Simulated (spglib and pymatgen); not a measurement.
```cif
data_H6Cs2O12Se4
_chemical_formula_sum 'Cs2 H6 Se4 O12'
_space_group_name_H-M_alt 'P1'
_space_group_IT_number 1
_space_group_name_Hall 'P 1'
_cell_length_a 5.95659
_cell_length_b 6.73073
_cell_length_c 9.52246
_cell_angle_alpha 92.147
_cell_angle_beta 105.613
_cell_angle_gamma 91.486
loop_
_atom_site_label
_atom_site_type_symbol
_atom_site_symmetry_multiplicity
_atom_site_Wyckoff_symbol
_atom_site_fract_x
_atom_site_fract_y
_atom_site_fract_z
_atom_site_occupancy
Cs1 Cs 1 a 0.88580 0.23530 0.83200 1
Cs2 Cs 1 a 0.11270 0.75930 0.16550 1
H1 H 1 a 0.52720 0.01010 0.02840 1
H2 H 1 a 0.47330 0.51790 0.97570 1
H3 H 1 a 0.53090 0.52250 0.48110 1
H4 H 1 a 0.45280 0.00800 0.49860 1
H5 H 1 a 0.21730 0.29210 0.24570 1
H6 H 1 a 0.78690 0.70620 0.75740 1
Se1 Se 1 a 0.19530 0.26180 0.52740 1
Se2 Se 1 a 0.83400 0.76140 0.48190 1
Se3 Se 1 a 0.59940 0.26800 0.21270 1
Se4 Se 1 a 0.40280 0.74920 0.78340 1
O1 O 1 a 0.09030 0.34470 0.35530 1
O2 O 1 a 0.93050 0.66360 0.64990 1
O3 O 1 a 0.46060 0.37970 0.59420 1
O4 O 1 a 0.56930 0.60790 0.40310 1
O5 O 1 a 0.66210 0.42210 0.09290 1
O6 O 1 a 0.33020 0.57270 0.90140 1
O7 O 1 a 0.28470 0.26250 0.15510 1
O8 O 1 a 0.71710 0.73610 0.84580 1
O9 O 1 a 0.27590 0.01080 0.48470 1
O10 O 1 a 0.72440 0.98270 0.51490 1
O11 O 1 a 0.63400 0.02730 0.13360 1
O12 O 1 a 0.36550 0.96530 0.86790 1
```

Problem. Compute the powder pattern for Cu Kα radiation (λ = 1.54184 Å).

Solution. Simulated powder pattern, Cu Kα, λ = 1.54184 Å (kinematic, ideal powder, no thermal factors, no anomalous dispersion; the 30 strongest lines at most, above 1 %, up to 2θ = 90°):

```tsv
2θ (°)	d (Å)	I/Imax (%)	hkl
21.30	4.171	11	(-1 0 2)
23.76	3.744	100	(1 -1 1)
24.90	3.576	83	(111)
24.96	3.567	88	(1 1 -2)
25.30	3.520	88	(-1 1 2)
26.52	3.361	68	(020)
29.24	3.054	61	(003)
30.04	2.974	47	(-2 0 1)
30.32	2.948	8.2	(1 -2 0)
31.62	2.830	11	(0 -1 3)
33.23	2.696	10	(2 1 -1)
33.80	2.652	8.1	(022)
34.01	2.636	11	(1 2 -2)
34.52	2.598	13	(-1 2 2)
35.25	2.546	12	(201)
38.92	2.314	20	(0 -2 3)
40.00	2.254	16	(-2 2 1)
40.83	2.210	15	(023)
41.00	2.201	10	(2 2 -1)
41.43	2.179	18	(202)
43.39	2.085	10.0	(-2 0 4)+(-1 3 1)
44.53	2.035	14	(1 -3 1)
45.34	2.000	8.2	(2 1 -4)
45.68	1.986	13	(1 3 -2)+(221)
46.28	1.962	12	(-1 3 2)
46.50	1.953	12	(131)+(104)
47.82	1.902	9.5	(1 -1 4)
48.64	1.872	8.1	(2 -2 2)
54.62	1.680	11	(040)
54.62	1.680	8.5	(1 2 -5)
```

Coordinates from mp-1228884 of the Materials Project (computed, not measured). By spglib and pymatgen, symprec 0.01 Å.
